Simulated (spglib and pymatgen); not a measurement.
# EuZn2: a form to analyse

```
EuZn2
1.0
   -2.31950     3.75387     3.74526
    2.31950    -3.75387     3.74526
    2.31950     3.75387    -3.74526
Eu Zn
2 4
Cartesian
  0.00000   1.87694   3.35508
  2.31950   1.87694   0.39018
  0.00000   4.24346   1.22523
  2.31950  -0.48958   2.52004
  2.31950   3.26429  -2.52004
  0.00000   0.48958   6.26530
```

Problem. Compute the reciprocal basis b1, b2, b3 (a_i·b_j = 2π δ_ij).

Solution. rows in 1/Å:
```
0.0000  0.8369  0.8388
1.3544  0.0000  0.8388
1.3544  0.8369  0.0000
```

Zone volume 1.902 Å⁻³.

Problem. How many irreducible k-points remain of a Γ-centred 8×8×8 mesh, with time reversal?

Solution. 95 of 512.

Coordinates from mp-681 of the Materials Project (computed, not measured). Analysis: spglib and pymatgen, 0.01 Å.
